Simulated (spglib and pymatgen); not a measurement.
Space group Fm-3m (No. 225); a = 9.1199 Å, b = 9.1199 Å, c = 9.1199 Å, α = 90.00°, β = 90.00°, γ = 90.00°

```json
[
 {"atom": "K", "site": "4b", "symmetry": "m-3m", "x": "0.5000", "y": "0.5000", "z": "0.5000"},
 {"atom": "Cs", "site": "8c", "symmetry": "-43m", "x": "0.2500", "y": "0.2500", "z": "0.2500"},
 {"atom": "Cu", "site": "4a", "symmetry": "m-3m", "x": "0.0000", "y": "0.0000", "z": "0.0000"},
 {"atom": "F", "site": "24e", "symmetry": "4m.m", "x": "0.0000", "y": "0.0000", "z": "0.2134"}
]
```

**Question.** Describe the stacking of atomic layers parallel to (211) and the surface mesh of an ideal cut.

**Answer.** Surface mesh 6.449 Å × 15.796 Å, angle 90.0°, area 101.87 Å². The stacking repeats (up to a lateral shift) every 1.862 Å. Layers (atoms within 0.1 Å grouped), per mesh:

| layer | height (Å) | atoms | gap to next (Å) |
|---|---|---|---|
| 1 | 0.00 | F | 0.27 |
| 2 | 0.27 | Cu K Cs2 | 0.27 |
| 3 | 0.54 | F | 0.52 |
| 4 | 1.07 | F2 | 0.27 |
| 5 | 1.34 | F2 | 0.52 |

Coordinates from mp-6968 of the Materials Project (computed, not measured). By spglib and pymatgen, symprec 0.01 Å.
